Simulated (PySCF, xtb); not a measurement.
Be(H)(NMe2) (C2H7BeN), SMILES C[N](C)[BeH].

xtb with GFN2-xTB at its own geometry gives an orbital gap of 4.80 eV and a dipole moment of 1.40 D.

Geometry: B3LYP-D3(BJ)/def2-SVP.

### Question
What does M06-2X/def2-TZVPD (PySCF) give? (Estimate from the structure and the level; the computed values follow.)

### Answer
gap 7.70 eV (levels -7.65 and 0.05 eV), dipole 1.24 D.
